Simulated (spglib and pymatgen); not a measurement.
The cell below is in an arbitrary setting: basis, origin, orientation and order of atoms are not standard.

```cif
data_Al4Ni4Sc4
_chemical_formula_sum 'Al4 Ni4 Sc4'
_space_group_name_H-M_alt 'P 1'
_space_group_IT_number 1
_cell_length_a 5.11346
_cell_length_b 9.65200
_cell_length_c 12.03479
_cell_angle_alpha 155.768
_cell_angle_beta 50.780
_cell_angle_gamma 121.991
loop_
_space_group_symop_operation_xyz
  'x, y, z'
loop_
_atom_site_label
_atom_site_type_symbol
_atom_site_fract_x
_atom_site_fract_y
_atom_site_fract_z
_atom_site_occupancy
Al1 Al 0.24492 0.43821 0.54533 1
Al2 Al 0.77282 0.96611 0.54533 1
Al3 Al 0.85874 0.54009 0.38326 1
Al4 Al 0.34680 0.05203 0.89520 1
Ni1 Ni 0.18535 0.37864 0.72181 1
Ni2 Ni 0.66992 0.38203 0.72520 1
Ni3 Ni 0.34829 0.54158 0.38475 1
Ni4 Ni 0.18874 0.86321 0.20638 1
Sc1 Sc 0.05104 0.24433 0.88439 1
Sc2 Sc 0.50931 0.70260 0.22041 1
Sc3 Sc 0.64482 0.83811 0.88439 1
Sc4 Sc 0.85859 0.05188 0.22041 1
```

Task: Determine the space group and list the independent atoms.

Result: Orthorhombic, point group mm2, Pearson symbol oS24; the primitive cell holds 12 atoms. Sites, in one of the equivalent choices of origin:

Space group Amm2 (No. 38); a = 8.186 Å, b = 5.174 Å, c = 8.822 Å, α = 90.00°, β = 90.00°, γ = 90.00°

```csv
atom,site,symmetry,x,y,z
Sc,4c,.m.,0.2031,0.0000,0.3330
Sc,4c,.m.,0.3254,0.0000,0.6690
Al,4c,.m.,0.2639,0.0000,0.9939
Al,4d,m..,0.0000,0.2560,0.0878
Ni,2a,mm2,0.0000,0.0000,0.8333
Ni,4e,m..,0.5000,0.2406,0.4144
Ni,2b,mm2,0.5000,0.5000,0.6704
```

Structure: Materials Project mp-1219369, relaxed with DFT. By spglib and pymatgen, symprec 0.01 Å.
